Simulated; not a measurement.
The lowest singlet and triplet of C2H2 (SMILES [C]=C); geometries from B3LYP-D3(BJ)/def2-TZVP, each state relaxed from the structure named, with no frequency check.
Singlet (charge 0, multiplicity 1):
```xyz
4

C      0.816    -0.009     0.000
C     -0.474     0.005     0.000
H     -1.015     0.949    -0.001
H     -1.036    -0.926     0.001
```

A positive gap puts the triplet lower; no zero-point energy. R- takes a restricted singlet. U- takes an unrestricted singlet (broken symmetry where lower, unprojected). The triplet is unrestricted in single-reference levels.

Correlated levels freeze the cores.

Run with an electronic-structure code (Gaussian basis) for Hartree–Fock, density functionals and correlated methods. Values without a source in brackets are computed.

| level | gap E(singlet) − E(triplet), vertical, at the singlet's geometry (eV) |
|---|---|
| U-HF/cc-pVDZ (spin-contaminated) | -0.955 |
| R-HF/cc-pVTZ | -0.962 |
| R-HF/cc-pVQZ | -0.964 |
| R-r2SCAN/def2-TZVPP | -1.615 |
| R-BHLYP/def2-TZVPP | -1.992 |
| R-wB97M-V/def2-TZVPP | -2.284 |
| R-MP2/cc-pVQZ | ? |
| U-CCSD(T)/cc-pVTZ (spin-contaminated) | -2.007 |
| R-CCSD(T)/cc-pVQZ | -2.044 |

Complete the blanks.


- R-MP2/cc-pVQZ, gap E(singlet) − E(triplet), vertical, at the singlet's geometry (eV): -2.237

Doubts at one or more of the structures used: a restricted determinant that unrestricted orbitals would lower (R-HF/cc-pVTZ, R-HF/cc-pVQZ, R-MP2/cc-pVQZ, R-CCSD(T)/cc-pVQZ); a spin-contaminated determinant (R-HF/cc-pVTZ, R-HF/cc-pVQZ, R-MP2/cc-pVQZ, R-CCSD(T)/cc-pVQZ); T1 above 0.05 (U-CCSD(T)/cc-pVTZ (spin-contaminated), R-CCSD(T)/cc-pVQZ).

The program is a first-principles code.
